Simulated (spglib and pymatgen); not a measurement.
The cell below is in an arbitrary setting: basis, origin, orientation and order of atoms are not standard.

```yaml
crystal:
  lattice:
    - [6.79976, 0.00000, 0.00000]
    - [6.79976, 6.79976, 0.00000]
    - [6.79976, -6.79976, 5.57694]
  atoms:
    - { symbol: Cl, position: [0.91293, 0.75389, 0.32021] }
    - { symbol: Cl, position: [0.21545, 0.60263, 0.66895] }
    - { symbol: Fe, position: [0.10863, 0.15604, 0.72236] }
    - { symbol: Fe, position: [0.01975, 0.20048, 0.26680] }
    - { symbol: O, position: [0.22742, 0.23848, 0.80480] }
    - { symbol: O, position: [0.46830, 0.11804, 0.18436] }
    - { symbol: O, position: [0.90096, 0.11804, 0.18436] }
    - { symbol: O, position: [0.66008, 0.23848, 0.80480] }
    - { symbol: O, position: [0.90096, 0.40171, 0.18436] }
    - { symbol: O, position: [0.66008, 0.52215, 0.80480] }
    - { symbol: O, position: [0.22742, 0.95481, 0.80480] }
    - { symbol: O, position: [0.46830, 0.83437, 0.18436] }
    - { symbol: W, position: [0.06419, 0.42826, 0.99458] }
    - { symbol: W, position: [0.06419, 0.92826, 0.99458] }
```

Task: Determine the space group and list the independent atoms.

Result: Tetragonal, point group 4/mmm, Pearson symbol tP14; the primitive cell holds 14 atoms. Sites, in one of the equivalent choices of origin:

Space group P4/nmm, origin choice 1 (No. 129); a = b = 6.800 Å, c = 5.577 Å, α = β = γ = 90.00°

```csv
atom,site,symmetry,x,y,z
Fe,2c,4mm,0.0000,0.5000,0.2722
W,2a,-4m2,0.0000,0.0000,0.0000
Cl,2c,4mm,0.5000,0.0000,0.3256
O,8i,.m.,0.0000,0.2163,0.1898
```

Coordinates from mp-556603 of the Materials Project (computed, not measured). Analysis: spglib and pymatgen, 0.01 Å.
